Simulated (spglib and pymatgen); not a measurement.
```cif
data_C9H3V12
_chemical_formula_sum 'V12 H3 C9'
_space_group_name_H-M_alt 'R-3m :H'
_space_group_IT_number 166
_space_group_name_Hall '-R 3 2"'
_cell_length_a 2.92570
_cell_length_b 2.92570
_cell_length_c 28.44369
_cell_angle_alpha 90.000
_cell_angle_beta 90.000
_cell_angle_gamma 120.000
loop_
_atom_site_label
_atom_site_type_symbol
_atom_site_symmetry_multiplicity
_atom_site_Wyckoff_symbol
_atom_site_fract_x
_atom_site_fract_y
_atom_site_fract_z
_atom_site_occupancy
V1 V 6 c 0.00000 0.00000 0.12309 1
V2 V 6 c 0.00000 0.00000 0.37646 1
H1 H 3 a 0.00000 0.00000 0.00000 1
C1 C 6 c 0.00000 0.00000 0.25264 1
C2 C 3 b 0.00000 0.00000 0.50000 1
```

Describe the stacking of atomic layers parallel to (100) and the surface mesh of an ideal cut.

Surface mesh 2.926 Å × 28.444 Å, angle 90.0°, area 83.22 Å². The stacking repeats (up to a lateral shift) every 0.845 Å. Layers (atoms within 0.1 Å grouped), per mesh:

```
layer  height (Å)    atoms  gap to next (Å)
-----  ----------  -------  ---------------
1            0.00  C3 H V4             0.84
```

The structure is the DFT-relaxed one (GGA, GGA+U or r2SCAN) of Materials Project entry mp-1216447. By spglib and pymatgen, symprec 0.01 Å.
